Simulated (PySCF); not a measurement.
Gas-phase reaction: 2 HBO2 + 2 CH3OH + C4H8 (trans-2-butene) → 2 B(OCH3)3

Computed with PySCF and rigid-rotor harmonic-oscillator thermochemistry at 1 bar. † marks an energy on the PBE0/def2-TZVP geometry and frequencies; other levels use their own. 6-31G* has spherical d functions here. All species are closed-shell singlets. B3LYP is the form with VWN-RPA correlation. The harmonic model lacks anharmonicity and excited electronic states, which grow with temperature; levels with a mode under 35 cm⁻¹ are left out. Internal rotation in CH3OH, C4H8 (trans-2-butene), B(OCH3)3 is treated as a harmonic vibration of one conformer, which makes the entropy rough.

ΔH° and ΔS° at 298 K: B3LYP/def2-TZVP† -274 kJ, -457 J/K; HF/6-31G* -405 kJ, -479 J/K; PBE0/def2-SVP† -376 kJ, -457 J/K; ωB97M-V/def2-TZVP† -325 kJ, -457 J/K; ωB97X-V/def2-TZVP† -352 kJ, -457 J/K.

**Question.** With the heat capacities included, give log10 K (1 bar) at 500, 1000, 1400, 1800, 2000 K from B3LYP/def2-TZVP†, HF/6-31G*, PBE0/def2-SVP†, ωB97M-V/def2-TZVP†, ωB97X-V/def2-TZVP†.

**Answer.** 
```
T (K)  B3LYP/def2-TZVP†  HF/6-31G*  PBE0/def2-SVP†  ωB97M-V/def2-TZVP†  ωB97X-V/def2-TZVP†
-----  ----------------  ---------  --------------  ------------------  ------------------
500                 4.8       17.3            15.4                10.1                12.9
1000               -9.3       -3.7            -4.0                -6.6                -5.2
1400              -13.0       -9.4            -9.3               -11.1               -10.1
1800              -15.0      -12.5           -12.0               -13.5               -12.7
2000              -15.6      -13.5           -13.0               -14.3               -13.6
```
